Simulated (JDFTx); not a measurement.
| Item | Result |
|---|---|
| surface | CaIn(100), In outermost, slab composition CaIn2 |
| bulk | CaIn, Pm-3m, lattice of mp-20263 (not re-optimised) |
| slab | 3 atoms in 3 planes, 1x1, 3.8 Å between the outermost planes |
| in-plane cell | 3.843 × 3.843 Å, 14.77 Å² |
| cell height | 19.8 Å |
| sampling | 6×6×1 k mesh, Fermi smearing 0.01 Ha, no spin polarisation |

Whether this polymorph is the ambient one wasn't checked.

Profiles through the double layer of this slab, charged, in linear PCM (GLSSA13), water, 1 M KF; PBE, GBRV ultrasoft potentials, plane waves to 20/100 Ha, a modified build of JDFTx. z is the height above the outermost atoms, φ the plane-averaged electrostatic potential energy of an electron (zero in the bulk liquid), ρ_b the bound charge of solvent and ions, s the cavity shape function (0 in the solid, 1 in the liquid).

```csv
z (Å),n (e/Å³),s,φ (eV),ρ_b (10⁻³ e/Å³)
0.94,0.0944,0.00,-1.759,0.00
1.38,0.0308,0.00,-0.895,-0.70
1.82,0.0105,0.04,-0.203,-4.27
2.26,0.0036,0.33,-0.021,-1.04
2.70,0.0013,0.86,-0.012,1.13
3.14,0.0005,1.00,-0.010,0.50
3.58,0.0002,1.00,-0.009,0.18
4.02,0.0001,1.00,-0.007,0.06
4.46,0.0000,1.00,-0.006,0.02
4.90,0.0000,1.00,-0.006,0.01
5.34,0.0000,1.00,-0.005,0.00
5.78,0.0000,1.00,-0.004,0.00
6.22,0.0000,1.00,-0.004,0.00
6.66,0.0000,1.00,-0.003,0.00
7.10,0.0000,1.00,-0.003,0.00
7.54,0.0000,1.00,-0.002,0.00
```

**Question.** Is the electrode positively or negatively charged, and roughly by how much?

**Answer.** Positively: σ = 2.9 μC/cm² per face. The liquid's bound charge is of the opposite sign overall, and far from the surface φ decays with the screening length (3.0 Å).
